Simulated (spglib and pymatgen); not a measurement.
YbAsO$_{4}$ in I4₁/amd

```cif
data_As4O16Yb4
_chemical_formula_sum 'Yb4 As4 O16'
_space_group_name_H-M_alt 'I41/amd :1'
_space_group_IT_number 141
_space_group_name_Hall 'I 4bw 2bw -1bw'
_cell_length_a 7.22176
_cell_length_b 7.22176
_cell_length_c 6.42433
_cell_angle_alpha 90.000
_cell_angle_beta 90.000
_cell_angle_gamma 90.000
loop_
_atom_site_label
_atom_site_type_symbol
_atom_site_symmetry_multiplicity
_atom_site_Wyckoff_symbol
_atom_site_fract_x
_atom_site_fract_y
_atom_site_fract_z
_atom_site_occupancy
Yb1 Yb 4 b 0.00000 0.00000 0.50000 1
As1 As 4 a 0.00000 0.00000 0.00000 1
O1 O 16 h 0.18443 0.00000 0.16877 1
```

Problem. Decompose the zone-centre vibrations into irreducible representations and say which are IR or Raman active.

Solution. Point group 4/mmm, 12 atoms in the primitive cell, 36 modes. Γ = 2A1g + A2g + 4B1g + B2g + 5Eg + A1u + 4A2u + B1u + 2B2u + 5Eu. Acoustic: A2u + Eu. IR active: 3A2u + 4Eu. Raman active: 2A1g + 4B1g + B2g + 5Eg. Silent: A2g + A1u + B1u + 2B2u. (Labels as in phonopy's character tables, standard setting.)

The structure is the DFT-relaxed one (GGA, GGA+U or r2SCAN) of Materials Project entry mp-12387. Analysis: spglib and pymatgen, 0.01 Å.
